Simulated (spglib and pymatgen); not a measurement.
Space group R3c, hexagonal axes (No. 161); a = 5.783 Å, b = 5.783 Å, c = 14.660 Å, α = 90.00°, β = 90.00°, γ = 120.00°

```tsv
atom	site	symmetry	x	y	z
Sc	6a	3.	0.0000	0.0000	0.2795
Bi	6a	3.	0.0000	0.0000	0.4942
O	18b	1	0.3566	0.0947	0.2160
```

### Question
How many optical modes are there at Γ, of which symmetry, and which show in IR and Raman spectra?

### Answer
Point group 3m, 10 atoms in the primitive cell, 30 modes. Γ = 5A1 + 5A2 + 10E. Acoustic: A1 + E. IR active: 4A1 + 9E. Raman active: 4A1 + 9E. Silent: 5A2. (Labels as in phonopy's character tables, standard setting.)

Coordinates from mp-754009 of the Materials Project (computed, not measured). By spglib and pymatgen, symprec 0.01 Å.
